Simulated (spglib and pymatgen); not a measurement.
```
CELL_PARAMETERS angstrom
      2.17679    -5.42577     0.00000
      2.17679     5.42577     0.00000
      0.00000     0.00000    10.22208
ATOMIC_POSITIONS crystal
  Ba 0.91422 0.08578 0.75000
  Ba 0.08578 0.91422 0.25000
  Al 0.62114 0.37886 0.96548
  Al 0.37886 0.62114 0.03452
  Al 0.37886 0.62114 0.46548
  Al 0.62114 0.37886 0.53452
  Si 0.79859 0.20141 0.36760
  Si 0.20141 0.79859 0.63240
  Si 0.20141 0.79859 0.86760
  Si 0.79859 0.20141 0.13240
```

Q: Compute the reciprocal basis b1, b2, b3 (a_i·b_j = 2π δ_ij).

A: rows in 1/Å:
```
 1.4432  -0.5790   0.0000
 1.4432   0.5790   0.0000
 0.0000   0.0000   0.6147
```

Zone volume 1.027 Å⁻³.

Q: How many irreducible k-points remain of a Γ-centred 12×12×6 mesh, with time reversal?

A: 172 of 864.

The structure is the DFT-relaxed one (GGA, GGA+U or r2SCAN) of Materials Project entry mp-567377. (spglib and pymatgen; tolerance 0.01 Å.)
